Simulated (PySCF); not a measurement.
All values below come from PBE-D3(BJ)/def2-TZVP // r2SCAN-D4/def2-TZVP (PySCF). Gas-phase values, no solvent. 

Reference species (SMILES): `[Al]([Br])[Br]` (neutral, multiplicity 2).

```yaml
dipole_moment: 1.18 D
```

Changed species: `[AlH2]` (radical fragment; the reference has radical fragment).

### Question
Give the shifts of the dipole moment.

### Answer
the dipole moment falls by 0.79 D, to 0.39 D.
